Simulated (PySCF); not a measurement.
These are PySCF 2.14.0 with TPSSh-D3(BJ)/def2-TZVP // PBE-D3(BJ)/def2-SVP values and carry that method's errors. Gas-phase values, no solvent. One relaxed conformer stands for a flexible species; it need not be the lowest. 

Reference species: [Sc(N(CH3)2)3] (neutral, multiplicity 1).

| Quantity | Value |
|---|---|
| LUMO | -1.38 eV |
| HOMO–LUMO gap | 3.57 eV |

Changed species: [Sc(N(CH3)2)(Br)2] (2 of 3 N(CH3)2 replaced by Br; the reference has 0 of 3 N(CH3)2 replaced by Br).

Task: Predict the effect on the LUMO and HOMO–LUMO gap.

Result: the LUMO falls by 1.37 eV, to -2.75 eV; the HOMO–LUMO gap rises by 0.08 eV, to 3.65 eV.
